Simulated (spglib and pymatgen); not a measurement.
An unreduced description of a crystal follows.

```
KEu(MoO4)2
1.0
    2.77644     5.94417    11.48724
   -1.92357    -0.65064   -10.67658
   -2.92420     9.22745    14.10686
Eu K Mo O
2 2 4 16
Direct
  0.51156   0.47073   0.79123
  0.64456   0.35733   0.41743
  0.00106   0.97643   0.29953
  0.15506   0.85163   0.90913
  0.87936   0.06333   0.66713
  0.76086   0.19883   0.03493
  0.39526   0.62923   0.17373
  0.27676   0.76473   0.54153
  0.27236   0.55413   0.11783
  0.33216   0.75953   0.60043
  0.22586   0.78203   0.41463
  0.99256   0.56183   0.01803
  0.68256   0.17233   0.90983
  0.16356   0.26623   0.19063
  0.75926   0.46483   0.72923
  0.23956   0.91353   0.24653
  0.52096   0.16353   0.54223
  0.91656   0.91453   0.96213
  0.93026   0.04603   0.79403
  0.47356   0.65573   0.29883
  0.82396   0.06853   0.60823
  0.39686   0.36323   0.47943
  0.88376   0.27393   0.09083
  0.63516   0.66453   0.66643
```

What is the symmetry of this crystal? Give space group, standard cell and sites.

Triclinic, point group -1, Pearson symbol aP24; the primitive cell holds 24 atoms. Sites, in one of the equivalent choices of origin:

Space group P-1 (No. 2); a = 5.4227 Å, b = 7.0809 Å, c = 10.8680 Å, α = 75.60°, β = 76.52°, γ = 67.58°

| atom | site | symmetry | x | y | z |
|---|---|---|---|---|---|
| K | 2i | 1 | 0.1182 | 0.1952 | 0.5558 |
| Eu | 2i | 1 | 0.1204 | 0.6869 | 0.0637 |
| Mo | 2i | 1 | 0.6359 | 0.4372 | 0.2852 |
| Mo | 2i | 1 | 0.3866 | 0.0694 | 0.1714 |
| O | 2i | 1 | 0.2078 | 0.0135 | 0.0677 |
| O | 2i | 1 | 0.4581 | 0.3103 | 0.0901 |
| O | 2i | 1 | 0.8808 | 0.4379 | 0.1313 |
| O | 2i | 1 | 0.3037 | 0.1422 | 0.8042 |
| O | 2i | 1 | 0.5900 | 0.1945 | 0.3483 |
| O | 2i | 1 | 0.2498 | 0.5039 | 0.5953 |
| O | 2i | 1 | 0.3061 | 0.6249 | 0.2553 |
| O | 2i | 1 | 0.1718 | 0.0863 | 0.3196 |

The structure is the DFT-relaxed one (GGA, GGA+U or r2SCAN) of Materials Project entry mp-556949. Worked out with spglib and pymatgen to 0.01 Å.
